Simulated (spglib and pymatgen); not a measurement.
Film: Ce(CuGe)2, I4/mmm (No. 139), a = b = 4.1567 Å, c = 10.1255 Å, α = β = γ = 90.00°.

Substrate: Si, Fd-3m, origin choice 1 (No. 227), a = b = c = 5.4437 Å, α = β = γ = 90.00°; face (111).

### Question
How well do low-index faces of Ce(CuGe)2 match Si (111)? Give a small common cell within about 3 % in length and 1 % in angle.

### Answer
Several could match; the one computed here: lattice matching after Zur and McGill, cells up to 250 Å², about 3 % in length and 1 % in angle, strain as put on the film; geometry alone, chemistry at the interface ignored.

```tsv
film face	film meshes	substrate meshes	area (Å²)	side 1 (Å)	side 2 (Å)	angle (°)	strain 1 (%)	strain 2 (%)
(001)	none	–	–	–	–	–	–	–
(100)	none	–	–	–	–	–	–	–
(110)	3	7	89.8	10.18	10.18	60.0	+0.6	+0.2
(101)	9	16	205.3	13.88	15.40	73.9	+1.0	-0.9
```

Si: Coordinates from mp-149 of the Materials Project (computed, not measured).

The structure is the DFT-relaxed one (GGA, GGA+U or r2SCAN) of Materials Project entry mp-20173. By spglib and pymatgen, symprec 0.01 Å.
